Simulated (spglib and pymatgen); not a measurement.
A powder of PrZnSn is hexagonal.

Simulated powder pattern, Mo Kα, λ = 0.71073 Å (kinematic, ideal powder, no thermal factors, no anomalous dispersion; the 18 strongest lines at most, above 1 %, up to 2θ = 45°):

| 2θ (°) | I/Imax (%) |
|---|---|
| 12.63 | 13 |
| 14.15 | 100 |
| 18.01 | 58 |
| 19.27 | 9.2 |
| 19.82 | 14 |
| 22.98 | 27 |
| 26.50 | 22 |
| 26.90 | 5.5 |
| 28.63 | 7.1 |
| 29.35 | 26 |
| 30.95 | 5.9 |
| 31.46 | 11 |
| 32.57 | 5.9 |
| 36.49 | 6.9 |
| 37.16 | 7.5 |
| 38.76 | 6.1 |
| 39.32 | 10.0 |
| 40.57 | 6.7 |

Question: What lattice and cell parameters give these lines?

Answer: Centring P, a = b = 4.541 Å, c = 16.985 Å, α = β = 90.00°, γ = 120.00°. Lines: 12.63° (1 0 -1 3), 14.15° (1 0 -1 4), 18.01° (1 1 -2 0), 19.27° (0008), 19.82° (1 0 -1 7), 22.98° (2 0 -2 4), 26.50° (1 1 -2 8), 26.90° (2 0 -2 7), 28.63° (1 0 -1 11), 29.35° (2 1 -3 4), 30.95° (1 0 -1 12), 31.46° (3 0 -3 0), 32.57° (2 1 -3 7), 36.49° (2 2 -4 0), 37.16° (3 0 -3 8), 38.76° (2 1 -3 11)+(3 1 -4 3), 39.32° (3 1 -4 4), 40.57° (2 1 -3 12)+(1 0 -1 16). The structure behind the pattern has space group P6₃/mmc (No. 194); the lines alone need not fix it.

The structure is the DFT-relaxed one (GGA, GGA+U or r2SCAN) of Materials Project entry mp-22293. Worked out with spglib and pymatgen to 0.01 Å.
